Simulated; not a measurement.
Unnamed-code run on Cs2SnBr4 (P1, 7 atoms in the cell): self-consistent single point.

Method: LDA (PW92), default PAW files made with PBE (plane waves; the unnamed code).

```xyz
7
Lattice="-2.7938 2.7938 9.7879 2.7938 -2.7938 9.7879 2.7938 2.7938 -9.7879" Properties=species:S:1:pos:R:3 pbc="T T T"
Sn    -0.0041     0.0216     0.0056
Cs    -0.0273    -0.0119     7.0698
Cs     0.0050     0.0181    12.5201
Br     0.0163     2.7319    -0.0307
Br     2.8040     0.0102     0.0243
Br    -0.0059     0.0313     3.5461
Br     0.0058    -0.0074    16.0163
```

Reference input (self-consistent single point, DFT, LDA (PW92), plane waves, default PAW files made with PBE): basis.ecutwfc = 420 eV; kpoints.mp_grid.grid = 3 3 4; hamiltonian.xc = lda; hamiltonian.pseudopotentials = {kind: paw} (the program's default PAW files); scf.occupations.method = gaussian; scf.occupations.width = 0.1 eV. This run's input differs from it in these lines:

Input for the unnamed code:
```diff
@@ -16,3 +16,3 @@
 kpoints:
-  mp_grid: { grid: [3, 3, 4] }
+  mp_grid: { grid: [3, 3, 4], shift: [0.0, 0.0, 0.5] }
 hamiltonian:
```

The program printed (abridged):

```
SCF iter   1: F=—  HF=-27673.379323 eV  |F-HF|=—  |Δ(HF+E_count)|=         —  Δρ=3.77e-3  dr2=4.14e-2  ethr=1.77e-3  ⟨swp⟩=12.4  Hψ=3859  notcnv=0
all-band conjugate gradients solve this SCF's bands
preconditioner: auto → Resta (q_TF=auto, 2.080 Å⁻¹)
SCF iter   2: F=—  HF=-27673.370024 eV  |F-HF|=—  |Δ(HF+E_count)|=   9.30e-3  Δρ=1.94e-3  dr2=1.08e-2  ethr=6.91e-5  ⟨swp⟩=2.5  Hψ=1285  notcnv=0
   [... lines left out ...]
SCF iter   4: F=—  HF=-27673.367301 eV  |F-HF|=—  |Δ(HF+E_count)|=   1.09e-4  Δρ=1.03e-4  dr2=7.73e-5  ethr=1.33e-6  ⟨swp⟩=2.7  Hψ=1130  notcnv=0
SCF iter   5: F=—  HF=-27673.367401 eV  |F-HF|=—  |Δ(HF+E_count)|=   1.00e-4  Δρ=3.29e-5  dr2=6.00e-6  ethr=1.29e-7  ⟨swp⟩=2.4  Hψ=1051  notcnv=0  defer=3
SCF iter   6: F=—  HF=-27673.367404 eV  |F-HF|=—  |Δ(HF+E_count)|=   3.55e-6  Δρ=7.45e-6  dr2=3.25e-7  ethr=1.00e-8  ⟨swp⟩=2.3  Hψ=1072  notcnv=0  defer=3
SCF iter   7: F=-27673.367405 eV  HF=-27673.367405 eV  |F-HF|=1.04e-9  |Δ(HF+E_count)|=   2.36e-7  Δρ=2.67e-6  dr2=3.53e-8  ethr=1.67e-10  ⟨swp⟩=14.4  Hψ=3778  notcnv=0
SCF 1 converged in 7 iterations: F = -27673.367405 eV  dr2 = 3.53e-8
Free energy (F): -27673.367405 eV
Internal energy: -27673.367405 eV  (E = F + TS)
E sigma→0 (E₀):  -27673.367405 eV
Fermi energy:    3.236558 eV
--- Forces (eV/Å), atoms counted from 1 ---
  atom   1  Sn     0.02244599    -0.14162714     0.02552953
  atom   2  Cs     0.00357106     0.00421182    -0.24370773
  atom   3  Cs     0.00165405    -0.00648578     0.22335538
  atom   4  Br    -0.00718373     0.14766409     0.00069849
  atom   5  Br    -0.02245943    -0.00582874    -0.00222173
  atom   6  Br    -0.00061073    -0.00489571    -0.81109322
  atom   7  Br     0.00258505     0.00696568     0.80743210
--- Stress (GPa, compression-positive) ---
       -0.603109      -0.006664      -0.006773
       -0.006664      -0.533506      -0.019455
       -0.006773      -0.019455      -3.686978
  P = ⅓ Tr σ = -1.6079 GPa (-16.079 kbar)
  The stress holds the Pulay correction. Without it, at fixed plane waves, as pw.x and ABINIT print it: P = -1.6225 GPa
```

The run converged in 7 iterations. Against the reference run the free energy hardly moves (within 1 meV/atom), the pressure moves little (-1.60 to -1.61 GPa), the largest force stays at 0.811 eV/Å and the gap on the mesh goes from 0.964 to 1.178 eV.

The starting cell was generated: these elements placed on a structure prototype, without a prior relaxation; it need not be a known phase or ordering of this composition. Its atoms were displaced at random. The unnamed code's pressure includes its estimate of the finite-basis (Pulay) stress. Another mesh or the band path of this cell gives a smaller gap, so this value is not converged in the mesh.
